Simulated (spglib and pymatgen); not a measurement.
```cif
data_Co2Hf4P2
_chemical_formula_sum 'Hf4 Co2 P2'
_space_group_name_H-M_alt 'P21/m'
_space_group_IT_number 11
_space_group_name_Hall '-P 2yb'
_cell_length_a 5.15299
_cell_length_b 3.56459
_cell_length_c 7.35766
_cell_angle_alpha 90.000
_cell_angle_beta 109.331
_cell_angle_gamma 90.000
loop_
_space_group_symop_operation_xyz
  'x, y, z'
  '-x, -y, -z'
  '-x, y+1/2, -z'
  'x, -y+1/2, z'
loop_
_atom_site_label
_atom_site_type_symbol
_atom_site_symmetry_multiplicity
_atom_site_Wyckoff_symbol
_atom_site_fract_x
_atom_site_fract_y
_atom_site_fract_z
_atom_site_occupancy
Hf1 Hf 2 e 0.22760 0.75000 0.43648 1
Hf2 Hf 2 e 0.29612 0.25000 0.08172 1
Co1 Co 2 e 0.35977 0.25000 0.71069 1
P1 P 2 e 0.86171 0.25000 0.21106 1
```

Task: How many optical modes are there at Γ, of which symmetry, and which show in IR and Raman spectra?

Result: Point group 2/m, 8 atoms in the primitive cell, 24 modes. Γ = 8Ag + 4Bg + 4Au + 8Bu. Acoustic: Au + 2Bu. IR active: 3Au + 6Bu. Raman active: 8Ag + 4Bg. Silent: none. (Labels as in phonopy's character tables, standard setting.)

Coordinates from mp-29154 of the Materials Project (computed, not measured). (spglib and pymatgen; tolerance 0.01 Å.)
